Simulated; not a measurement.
# Sc on Ta(100): change of the work function, part 3 of 6

Wanted: Δφ(θ) for Sc/Ta(100), starting from the hollow site.

Plane-wave DFT, PBEsol, built-in PAW.

So far, work function, upper face (eV): step 2 (the clean slab) 3.81; step 3 (46 atoms, coverage 0.111 ML, cell 3x3) 3.49.

### Step 4. The covered slab, k-mesh 5×5×1, coverage 0.25 ML

System of this step: Sc/Ta(100). The cell holds 21 atoms: 20 Ta and 1 Sc. Cell: a = 6.620 Å, b = 6.620 Å, c = 27.019 Å, α = 90.0°, β = 90.0°, γ = 90.0°. Vacuum lies along c.

Another coverage, to see how the dipoles act on each other as their distance changes.

input.yaml reads:

```yaml
crystal:
  lattice:
    - [6.62, 0.0, 0.0]
    - [0.0, 6.62, 0.0]
    - [0.0, 0.0, 27.0194577289]
  atoms:
    - { symbol: Ta, position: [0.0, 0.0, 0.3330932874] }
    - { symbol: Ta, position: [0.25, 0.25, 0.394345442] }
    - { symbol: Ta, position: [0.0, 0.0, 0.4542947669] }
    - { symbol: Ta, position: [0.25, 0.25, 0.5156094148] }
    - { symbol: Ta, position: [0.0, 0.0, 0.5671375173] }
    - { symbol: Ta, position: [0.0, 0.5, 0.3330932874] }
    - { symbol: Ta, position: [0.25, 0.75, 0.394345442] }
    - { symbol: Ta, position: [0.0, 0.5, 0.4542947669] }
    - { symbol: Ta, position: [0.25, 0.75, 0.5156094148] }
    - { symbol: Ta, position: [0.0, 0.5, 0.5671375173] }
    - { symbol: Ta, position: [0.5, 0.0, 0.3330932874] }
    - { symbol: Ta, position: [0.75, 0.25, 0.394345442] }
    - { symbol: Ta, position: [0.5, 0.0, 0.4542947669] }
    - { symbol: Ta, position: [0.75, 0.25, 0.5156094148] }
    - { symbol: Ta, position: [0.5, 0.0, 0.5671375173] }
    - { symbol: Ta, position: [0.5, 0.5, 0.3330932874] }
    - { symbol: Ta, position: [0.75, 0.75, 0.394345442] }
    - { symbol: Ta, position: [0.5, 0.5, 0.4542947669] }
    - { symbol: Ta, position: [0.75, 0.75, 0.5156094148] }
    - { symbol: Ta, position: [0.5, 0.5, 0.5671375173] }
    - { symbol: Sc, position: [0.25, 0.25, 0.6669067126] }
kpoints:
  mp_grid: { grid: [5, 5, 1] }
hamiltonian:
  xc: pbesol
scf:
  occupations: { method: fermi_dirac, width: 0.1 }
  convergence: { dr2_threshold: 1.0e-08 }
efield:
  axis: 3
  dipole_correction: true
  ramp_position: 0.97
  ramp_width: 0.06
relax:
  f_tol: 0.02
  max_steps: 60
  constraints: [{ sites: [0, 1, 5, 6, 10, 11, 15, 16] }]
output:
  bader: true
  dos: { projected: true, e_range: [-8, 4] }
  write_potential: true
  write_density: true
  volumetric_format: npy
  elf: true
```

On the command line:

```bash
> dft run input.yaml --threads 4 --pin off --max-ram 12288MiB --backend cpu --events-out ev --progress --plain --runs-dir out
```

Numbers of over 12 decimals in the logs are rounded to 6 here.

What it wrote:

```text
[...]
Crystal: 21 atoms, lattice volume = 1184.112 Å³
Basis set: ecut = 420 eV, 23051 PW (Γ), exchange–correlation on 90×90×384 points (8 copies of the dense FFT grid, shifted against one another)
Bands: 163, of which v1, the nominal top of the filled ones, is band 136 counted from 1 (135 counted from 0)
Symmetry: 8 space group operations
[...]
k-points: 6 of 25
[...]
SCF iter   1: F=—  HF=-198224.197877 eV  |F-HF|=—  |Δ(HF+E_count)|=         —  Δρ=7.16e-3  dr2=7.97e0  ethr=1.77e-3  p=0.369 e·Å  D=5.64e-2 V/Å  ΔV_dip=-1.52 eV  dr2_dipole=2.45e-1  V_vac-E_F(+/−)=2.70/4.23 eV  ⟨swp⟩=12.8  Hψ=5116  notcnv=0
[...]
SCF iter  10: F=-198223.907723 eV  HF=-198223.907723 eV  |F-HF|=2.59e-9  |Δ(HF+E_count)|=   4.61e-8  Δρ=3.00e-7  dr2=2.64e-9  ethr=3.69e-12  p=0.292 e·Å  D=4.46e-2 V/Å  ΔV_dip=-1.20 eV  dr2_dipole=8.21e-13  V_vac-E_F(+/−)=2.84/4.04 eV  ⟨swp⟩=13.7  Hψ=7445  notcnv=0
SCF 1 converged in 10 iterations: F = -198223.907723 eV  dr2 = 2.64e-9
[...]
relax step   1: F+E_penalty+E_count = -198223.90772314 eV  Δ(F+E_penalty+E_count) = +0.000e0 eV  max|allowed force component| = 2.208e0 eV/Å  Δτ_max = 0.0000 Å  (10 SCF iters, accepted)
[...]
SCF iter  10: F=-198224.477839 eV  HF=-198224.477839 eV  |F-HF|=1.43e-9  |Δ(HF+E_count)|=   1.74e-8  Δρ=3.52e-7  dr2=4.56e-9  ethr=3.69e-12  p=0.299 e·Å  D=4.57e-2 V/Å  ΔV_dip=-1.23 eV  dr2_dipole=5.65e-10  V_vac-E_F(+/−)=2.80/4.04 eV  ⟨swp⟩=12.2  Hψ=7380  notcnv=0
SCF 2 converged in 10 iterations: F = -198224.477839 eV  dr2 = 4.56e-9
[...]
relax step   2: F+E_penalty+E_count = -198224.47783925 eV  Δ(F+E_penalty+E_count) = -5.701e-1 eV  max|allowed force component| = 2.243e0 eV/Å  Δτ_max = 0.1949 Å  (10 SCF iters, accepted)
[...]
SCF iter  10: F=-198224.938946 eV  HF=-198224.938946 eV  |F-HF|=2.12e-9  |Δ(HF+E_count)|=   1.52e-8  Δρ=2.75e-7  dr2=1.85e-9  ethr=3.69e-12  p=0.293 e·Å  D=4.47e-2 V/Å  ΔV_dip=-1.21 eV  dr2_dipole=4.90e-13  V_vac-E_F(+/−)=2.83/4.04 eV  ⟨swp⟩=11.7  Hψ=7064  notcnv=0
SCF 3 converged in 10 iterations: F = -198224.938946 eV  dr2 = 1.85e-9
relax step   3: F+E_penalty+E_count = -198224.93894564 eV  Δ(F+E_penalty+E_count) = -4.611e-1 eV  max|allowed force component| = 2.007e0 eV/Å  Δτ_max = 0.1951 Å  (10 SCF iters, accepted)
[...]
relax step   4: F+E_penalty+E_count = -198225.30800756 eV  Δ(F+E_penalty+E_count) = -3.691e-1 eV  max|allowed force component| = 1.512e0 eV/Å  Δτ_max = 0.1970 Å  (10 SCF iters, accepted)
[...]
relax step   5: F+E_penalty+E_count = -198225.54351936 eV  Δ(F+E_penalty+E_count) = -2.355e-1 eV  max|allowed force component| = 8.865e-1 eV/Å  Δτ_max = 0.2000 Å  (9 SCF iters, accepted)
[...]
relax step   6: F+E_penalty+E_count = -198225.64524888 eV  Δ(F+E_penalty+E_count) = -1.017e-1 eV  max|allowed force component| = 2.518e-1 eV/Å  Δτ_max = 0.2000 Å  (10 SCF iters, accepted)
[...]
relax step   7: F+E_penalty+E_count = -198225.65188994 eV  Δ(F+E_penalty+E_count) = -6.641e-3 eV  max|allowed force component| = 3.105e-2 eV/Å  Δτ_max = 0.0266 Å  (8 SCF iters, accepted)
SCF iter   1: F=—  HF=-198225.652359 eV  |F-HF|=—  |Δ(HF+E_count)|=         —  Δρ=3.02e-4  dr2=7.29e-3  ethr=4.68e-5  p=0.221 e·Å  D=3.37e-2 V/Å  ΔV_dip=-0.91 eV  dr2_dipole=4.67e-4  V_vac-E_F(+/−)=3.13/4.04 eV  ⟨swp⟩=1.7  Hψ=1242  notcnv=0
[...]
SCF iter   7: F=-198225.652245 eV  HF=-198225.652245 eV  |F-HF|=1.14e-8  |Δ(HF+E_count)|=   1.00e-7  Δρ=5.04e-7  dr2=8.30e-9  ethr=3.69e-12  p=0.221 e·Å  D=3.38e-2 V/Å  ΔV_dip=-0.91 eV  dr2_dipole=1.13e-9  V_vac-E_F(+/−)=3.13/4.04 eV  ⟨swp⟩=9.3  Hψ=7561  notcnv=0
SCF 8 converged in 7 iterations: F = -198225.652245 eV  dr2 = 8.30e-9
relax step   8: F+E_penalty+E_count = -198225.65224544 eV  Δ(F+E_penalty+E_count) = -3.555e-4 eV  max|allowed force component| = 9.870e-3 eV/Å  Δτ_max = 0.0048 Å  (7 SCF iters, accepted)
[...]
SCF converged after 7 iterations
Free energy (F): -198225.652245 eV
[...]
Internal energy: -198224.915030 eV  (E = F + TS)
E sigma→0 (E₀):  -198225.283638 eV
Entropy (-TS):   -0.737215 eV (-35.105 meV/atom)
Fermi energy:    3.594572 eV
Dipole field:    D = 0.033752 V/Å  (p = 0.220865 e·Å, saw-weighted, corrected)
Work function:   Φ+ = 3.1268 eV   Φ− = 4.0388 eV
[...]
--- Forces (eV/Å), atoms counted from 1 ---
  atom   1  Ta    -0.01628368    -0.01628368     1.76692191
  atom   2  Ta     0.00000000     0.00000000    -1.64237478
  atom   3  Ta    -0.00140633    -0.00140633     0.00051461
  atom   4  Ta    -0.00000000     0.00000000    -0.00986996
  atom   5  Ta    -0.00102178    -0.00102178     0.00843589
  atom   6  Ta    -0.01628368     0.01628368     1.76692191
  atom   7  Ta     0.00000000     0.00000000    -1.83179569
  atom   8  Ta    -0.00140633     0.00140633     0.00051461
  atom   9  Ta    -0.00000000     0.00000000    -0.00533120
  atom  10  Ta    -0.00102178     0.00102178     0.00843589
  atom  11  Ta     0.01628368    -0.01628368     1.76692191
  atom  12  Ta     0.00000000     0.00000000    -1.83179569
  atom  13  Ta     0.00140633    -0.00140633     0.00051461
  atom  14  Ta    -0.00000000     0.00000000    -0.00533120
  atom  15  Ta     0.00102178    -0.00102178     0.00843589
  atom  16  Ta     0.01628368     0.01628368     1.76692191
  atom  17  Ta     0.00000000     0.00000000    -1.76863402
  atom  18  Ta     0.00140633     0.00140633     0.00051461
  atom  19  Ta     0.00000000     0.00000000    -0.00197136
  atom  20  Ta     0.00102178     0.00102178     0.00843589
  atom  21  Sc     0.00000000     0.00000000    -0.00626880
  max |Σ_I F_I| component: 1.17e-4 eV/Å
--- Band table (eV; the first three rows and the last of 6) ---
  k-point 0: bands = [... 132 lower, 3.5332, 3.8545, 3.9505, 4.0293, 4.0674, 4.0674, 4.2634, 4.2634, ... 23 higher]
  k-point 1: bands = [... 132 lower, 3.4699, 3.5752, 3.7308, 3.8447, 3.9171, 4.0541, 4.1220, 4.1582, ... 23 higher]
  k-point 2: bands = [... 132 lower, 3.3629, 3.4416, 3.5739, 3.6130, 3.6392, 3.8016, 3.8450, 3.9864, ... 23 higher]
  k-point 5: bands = [... 132 lower, 2.8559, 2.9344, 2.9908, 3.1912, 3.4922, 3.5635, 3.6656, 3.6706, ... 23 higher]
--- Relaxed structure (8 steps of the walk, 8 accepted, 0 SCFs on fresh bases) ---
  F+E_penalty+E_count = -198225.65224544 eV   max|allowed force component| = 9.870e-3 eV/Å
  atoms:
    - { symbol: Ta, position: [0.0, 0.0, 0.333093] }
    - { symbol: Ta, position: [0.250000, 0.250000, 0.394345] }
    - { symbol: Ta, position: [0.000988829, 0.000988829, 0.453824] }
    - { symbol: Ta, position: [0.250000, 0.250000, 0.516841] }
    - { symbol: Ta, position: [-0.00405535, -0.00405535, 0.568321] }
    - { symbol: Ta, position: [0.0, 0.500000, 0.333093] }
    - { symbol: Ta, position: [0.250000, 0.750000, 0.394345] }
    - { symbol: Ta, position: [0.000988829, 0.499011, 0.453824] }
    - { symbol: Ta, position: [0.250000, 0.750000, 0.514852] }
    - { symbol: Ta, position: [-0.00405535, 0.504055, 0.568321] }
    - { symbol: Ta, position: [0.500000, 0.0, 0.333093] }
    - { symbol: Ta, position: [0.750000, 0.250000, 0.394345] }
    - { symbol: Ta, position: [0.499011, 0.000988829, 0.453824] }
    - { symbol: Ta, position: [0.750000, 0.250000, 0.514852] }
    - { symbol: Ta, position: [0.504055, -0.00405535, 0.568321] }
    - { symbol: Ta, position: [0.500000, 0.500000, 0.333093] }
    - { symbol: Ta, position: [0.750000, 0.750000, 0.394345] }
    - { symbol: Ta, position: [0.499011, 0.499011, 0.453824] }
    - { symbol: Ta, position: [0.750000, 0.750000, 0.515151] }
    - { symbol: Ta, position: [0.504055, 0.504055, 0.568321] }
    - { symbol: Sc, position: [0.250000, 0.250000, 0.629236] }
--- Bader charges: 21 sites ---
  site symbol  charge [e]  shift [e]
     0     Ta     -0.1150     0.0000
     1     Ta      0.0336     0.0000
     2     Ta      0.1416     0.0000
     3     Ta      0.0255     0.0000
     4     Ta     -0.2535     0.0001
     5     Ta     -0.1150     0.0000
     6     Ta      0.0564     0.0000
     7     Ta      0.1415     0.0000
     8     Ta     -0.0071     0.0000
     9     Ta     -0.2535     0.0001
    10     Ta     -0.1150     0.0000
    11     Ta      0.0564     0.0000
    12     Ta      0.1416     0.0000
    13     Ta     -0.0071     0.0000
    14     Ta     -0.2535     0.0001
    15     Ta     -0.1151     0.0000
    16     Ta      0.0478     0.0000
    17     Ta      0.1416     0.0000
    18     Ta     -0.0147     0.0002
    19     Ta     -0.2535     0.0001
    20     Sc      0.7172     0.0004
  estimated error of the sums over rays = 1.0e-3 e
```

Run time: 5.5 min. Hardware: 4 threads of Arm Neoverse V2, shared host; peak memory 4.4 GiB.

Step by step:

| step | energy less that of the first step (eV) | largest force component (eV/Å) |
| --- | --- | --- |
| 1 | 0.0000 | 2.2079 |
| 2 | -0.5701 | 2.2431 |
| 3 | -1.0312 | 2.0074 |
| 4 | -1.4003 | 1.5116 |
| 5 | -1.6358 | 0.8865 |
| 6 | -1.7375 | 0.2518 |
| 7 | -1.7442 | 0.0311 |
| 8 | -1.7445 | 0.0099 |

Forces are held to the 8 operations that the run works with; a distortion that breaks them can't arise in this run.

The atoms that moved most (Å):

| atom | dx | dy | dz | length |
| --- | --- | --- | --- | --- |
| Sc21 | 0.000 | 0.000 | -1.018 | 1.018 |
| Ta20 | 0.027 | 0.027 | 0.032 | 0.050 |
| Ta10 | -0.027 | 0.027 | 0.032 | 0.050 |
| Ta15 | 0.027 | -0.027 | 0.032 | 0.050 |
| Ta5 | -0.027 | -0.027 | 0.032 | 0.050 |
| Ta4 | 0.000 | 0.000 | 0.033 | 0.033 |
| Ta9 | 0.000 | 0.000 | -0.020 | 0.020 |
| Ta14 | 0.000 | 0.000 | -0.020 | 0.020 |

Final coordinates:

```xyz
21
Lattice="6.6200 0.0000 0.0000 0.0000 6.6200 0.0000 0.0000 0.0000 27.0195" Properties=species:S:1:pos:R:3
Ta    0.0000    0.0000    9.0000
Ta    1.6550    1.6550   10.6550
Ta    0.0065    0.0065   12.2621
Ta    1.6550    1.6550   13.9648
Ta   -0.0268   -0.0268   15.3557
Ta    0.0000    3.3100    9.0000
Ta    1.6550    4.9650   10.6550
Ta    0.0065    3.3035   12.2621
Ta    1.6550    4.9650   13.9110
Ta   -0.0268    3.3368   15.3557
Ta    3.3100    0.0000    9.0000
Ta    4.9650    1.6550   10.6550
Ta    3.3035    0.0065   12.2621
Ta    4.9650    1.6550   13.9110
Ta    3.3368   -0.0268   15.3557
Ta    3.3100    3.3100    9.0000
Ta    4.9650    4.9650   10.6550
Ta    3.3035    3.3035   12.2621
Ta    4.9650    4.9650   13.9191
Ta    3.3368    3.3368   15.3557
Sc    1.6550    1.6550   17.0016
```

This step gave:

```
energy at zero smearing        : -198225.2836 eV
work function, upper face      : 3.127 eV
work function, lower face      : 4.039 eV
dipole along the normal        : 0.2209 e·Å
step between the vacuum levels : -0.9119 eV
```

The density of states has structure finer than the step of the table below, so its rows give means over 0.5 eV, whole bins alone (the curve runs from -8 to 1.89 eV). Peaks (eV: height): -2.53: 68.0, -1.83: 47.3, -1.59: 46.3, -1.35: 47.0, -1.20: 47.4, -1.11: 50.5, 0.36: 49.2.

The density of states by energy, zero at the Fermi level; means over each step:

| energy (eV) | density of states (states/eV a cell) |
| --- | --- |
| -7.5 | 0.652 |
| -7.0 | 1.30 |
| -6.5 | 1.57 |
| -6.0 | 2.53 |
| -5.5 | 3.46 |
| -5.0 | 3.63 |
| -4.5 | 6.10 |
| -4.0 | 15.7 |
| -3.5 | 18.2 |
| -3.0 | 20.2 |
| -2.5 | 13.0 |
| -2.0 | 16.3 |
| -1.5 | 32.7 |
| -1.0 | 30.5 |
| -0.5 | 27.3 |
| 0.0 | 19.3 |
| 0.5 | 31.8 |
| 1.0 | 18.9 |
| 1.5 | 19.0 |

Projected DOS per atom over height of the atomic layer and energy from the Fermi level. Layers: Ta4 Ta4 Ta4 Ta4 Ta4 Sc from below.

Ten even steps from '_' (0.00 states/eV) to '@' (2.91 states/eV), each cell a mean:
```
==..::..--@@
--......--++
##::::::++##
##--::::==%%
==::::::--**
++--==--==--
++======**--
++++****++--
----..----__
::--::--::__
--------::__
::--------__
..::--::::__
....::::..__
__......____
____________
____________
____________
____________
____________
____________
____________
```
Columns: height of the atomic layer (Å) from 9 to 17.0 (not evenly spaced); rows upwards: energy from the Fermi level (eV) from -7.96 to 1.84.

ELF in the ca plane at fractional y = 0.250, with atoms of Ta and Sc within 0.2 Å of it. It is the smooth field of the valence electrons, not physical close to the nuclei.

Ten even steps from '0' (0.00) to '9' (0.74), each cell a mean:
```
34677533466556533577555666653210000000000000
56775323346664323346655555542110000000000000
67653588734653588733565543321000000000000000
77633875852533875952455432210000000000000000
77523953862433852862355432110000000000000000
67643788843643788842455443211000000000000000
56764355435763355435655554432100000000000000
45676422356665322356655666643210000000000000
34678654676556655677555666543211000000000000
34677533566556533567765432112211000000000000
56775323346664223246763233100111100000000000
67653588734653588744642699610001100000000000
77633875852543774862424867940001100000000000
77523953862433862762325835950001100000000000
77643788843643698853533889830001100000000000
56764355435663355435752366300011100000000000
45676422356665322357764221111111000000000000
34678654676556655677656554333221000000000000
```
Columns run along c (16.0 Å, from fractional 0.30 to 0.89 of the cell), rows up along a (6.6 Å). Atoms in or near the plane, at fractional coordinates: Ta at (0.39, 0.25), Ta at (0.52, 0.25), Ta at (0.39, 0.75), Ta at (0.51, 0.75), Sc at (0.63, 0.25).

Electrostatic potential energy in the ca plane at fractional y = 0.250, with atoms of Ta and Sc within 0.2 Å of it. With pseudopotentials it is smooth inside the atoms' cores, unlike the true potential.

Ten even steps from '0' (-56 eV) to '9' (8 eV), each cell a mean:
```
99999999999999999999999999999999999999999999
99999877789999877789999999999999999999999999
99998532479998632478999999999999999999999999
99997300158997300158999999999999999999999999
99996200058996200058999999999999999999999999
99997410368997410368999999999999999999999999
99998755689998755689999999999999999999999999
99999988899999988899999999999999999999999999
99999999999999999999999999999999999999999999
99999999999999999999999999999999999999999999
99999877789999877789999877889999999999999999
99998532479998632468997534688999999999999999
99997300158997400158986200478999999999999999
99996200058997300047986100378999999999999999
99997410368998510268997412578999999999999999
99998755689998755689998766789999999999999999
99999988899999988899999888899999999999999999
99999999999999999999999999999999999999999999
```
Columns run along c (16.0 Å, from fractional 0.30 to 0.89 of the cell; values clipped at the 3rd and 97th percentile), rows up along a (6.6 Å). Atoms in or near the plane, at fractional coordinates: Ta at (0.39, 0.25), Ta at (0.52, 0.25), Ta at (0.39, 0.75), Ta at (0.51, 0.75), Sc at (0.63, 0.25).

Valence density in the ca plane at fractional y = 0.250, with atoms of Ta and Sc within 0.2 Å of it. It is the smooth field of the valence electrons, not physical close to the nuclei.

Values in e/Å³, 10 rows by 16 columns, each cell a mean:
```
0.1 0.2 0.4 0.3 0.2 0.3 0.3 0.2 0.1 0.0 0.0 0.0 0.0 0.0 0.0 0.0
0.1 0.4 2.8 0.9 0.3 2.2 1.7 0.2 0.1 0.0 0.0 0.0 0.0 0.0 0.0 0.0
0.1 0.7 4.1 1.6 0.3 3.3 2.7 0.2 0.0 0.0 0.0 0.0 0.0 0.0 0.0 0.0
0.1 0.3 1.8 0.6 0.3 1.4 1.1 0.2 0.1 0.0 0.0 0.0 0.0 0.0 0.0 0.0
0.1 0.2 0.3 0.2 0.2 0.2 0.3 0.2 0.1 0.0 0.0 0.0 0.0 0.0 0.0 0.0
0.1 0.2 0.4 0.3 0.2 0.3 0.3 0.2 0.2 0.1 0.0 0.0 0.0 0.0 0.0 0.0
0.1 0.4 2.8 0.9 0.3 2.1 1.8 0.3 1.8 1.9 0.0 0.0 0.0 0.0 0.0 0.0
0.1 0.7 4.1 1.6 0.3 3.2 2.9 0.3 3.7 4.0 0.1 0.0 0.0 0.0 0.0 0.0
0.1 0.3 1.8 0.6 0.2 1.3 1.2 0.3 0.9 1.0 0.0 0.0 0.0 0.0 0.0 0.0
0.1 0.2 0.3 0.3 0.2 0.2 0.3 0.2 0.2 0.1 0.0 0.0 0.0 0.0 0.0 0.0
```
Columns run along c (16.0 Å, from fractional 0.30 to 0.89 of the cell), rows up along a (6.6 Å). Atoms in or near the plane, at fractional coordinates: Ta at (0.39, 0.25), Ta at (0.52, 0.25), Ta at (0.39, 0.75), Ta at (0.51, 0.75), Sc at (0.63, 0.25).

The relaxation took 8 steps and lowered the energy by 1.7 eV; the largest force on the free atoms ends at 0.0099 eV/Å.

By hand: a sheet of dipoles makes a step −p/(ε₀A) in the electron's potential. With e/ε₀ = 180.95 V·Å, p = 0.2209 e·Å and A = 43.82 Å², that is −180.95 × (0.2209) / 43.82 = -0.912 eV, and the two vacuum levels of the run differ by -0.912 eV.

The covered face has 3.13 eV, -0.69 eV against the clean one; the bare back face has moved by +0.00 eV, a measure of how thin the slab is.

(Part 3 of 6 ends here.)

[Logs are printed without paths, hosts, clocks, repeated set-up lines and the standing remarks that a program may print on its own settings, such as how far it seeks lower states.]

[Hosts, paths, dates, database ids (printed as entryN), source tags and the programs' standing remarks are cut or masked in the printed files.]

[Maps of the electrostatic potential energy from the program leave out the sawtooth potential of an applied field or a dipole correction, so their vacuum need not be flat; planar profiles and work functions include it.]

[The density of states shown here was stored with 400 of the rows of the run's finer table, so its peaks can read low, often by over a quarter, or be missed, and its means over a window can be off by a tenth or more.]
